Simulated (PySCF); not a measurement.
Gas-phase reaction: SiHCl + SiHCl₃ = 2 SiCl₂ + H₂

Method: PySCF energies plus ideal-gas RRHO corrections (1 bar). † marks an energy on the PBE0/def2-TZVP geometry and frequencies; other levels use their own. CCSD(T) freezes the core. 6-31G* has spherical d functions here. All species are closed-shell singlets. B3LYP is the form with VWN-RPA correlation. SiHCl: computed as isolated molecules; such fragments, hydroxides, amides, oligomers or adducts are transient or little studied in the gas. CCSD(T) isn't extrapolated to the basis-set limit; its ΔH°(298 K) is 105.8 kJ in def2-SVP and 104.7 kJ in def2-TZVPP. The harmonic model lacks anharmonicity and excited electronic states, which grow with temperature; levels with a mode under 35 cm⁻¹ are left out.

ΔH° and ΔS° at 298 K: B3LYP/6-31G* 75 kJ, 129 J/K; CCSD(T)/def2-SVP† 106 kJ, 128 J/K; HF/def2-TZVP† 128 kJ, 128 J/K; PBE/def2-TZVP† 76 kJ, 128 J/K; PBE0/def2-QZVP† 102 kJ, 128 J/K.

**Question.** With the heat capacities included, give log10 K (1 bar) at 500, 800, 1600, 1800, 2500 K from B3LYP/6-31G*, CCSD(T)/def2-SVP†, HF/def2-TZVP†, PBE/def2-TZVP†, PBE0/def2-QZVP†.

**Answer.** 
```tsv
T (K)	B3LYP/6-31G*	CCSD(T)/def2-SVP†	HF/def2-TZVP†	PBE/def2-TZVP†	PBE0/def2-QZVP†
500	-1.0	-4.3	-6.6	-1.2	-3.9
800	2.0	-0.1	-1.5	1.9	0.2
1600	4.4	3.4	2.6	4.3	3.5
1800	4.7	3.7	3.1	4.6	3.8
2500	5.2	4.5	4.0	5.1	4.5
```
